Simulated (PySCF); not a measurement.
Gas-phase reaction: 2 SnH2F2 + 3 CH2Cl2 = 2 SnCl3 + 4 HF + C3H6 (propylene)

Method: PySCF energies (xtb for GFN2) plus ideal-gas RRHO corrections (1 bar). † marks an energy on the PBE0/def2-TZVP geometry and frequencies; other levels use their own. MP2 freezes the core. Open shells (unrestricted): SnCl3 (multiplicity 2); the rest are closed-shell singlets. GFN2 has no spin-polarisation term. B3LYP is the form with VWN-RPA correlation. Sn: scalar-relativistic def2 core potential, no spin-orbit coupling. SnH2F2, SnCl3: computed as isolated molecules; such fragments, hydroxides, amides, oligomers or adducts are transient or little studied in the gas. MP2 isn't extrapolated to the basis-set limit.

| level | ΔH°(298 K), kJ |
|---|---|
| B3LYP/def2-TZVP† | -345 |
| BLYP/def2-TZVP† | -344 |
| GFN2-xTB | -375 |
| M06-2X/def2-TZVP† | -356 |
| MP2/def2-TZVPP† | ___ |
| PBE/def2-SVP | ___ |
| PBE/def2-TZVP† | -319 |
| PBE0/def2-SVP† | ___ |
| ωB97M-V/def2-TZVP† | -309 |
| ωB97X-V/def2-TZVP† | ___ |

What belongs in the gaps?


- MP2/def2-TZVPP†, ΔH°(298 K), kJ: -358
- PBE/def2-SVP, ΔH°(298 K), kJ: -318
- PBE0/def2-SVP†, ΔH°(298 K), kJ: -357
- ωB97X-V/def2-TZVP†, ΔH°(298 K), kJ: -266
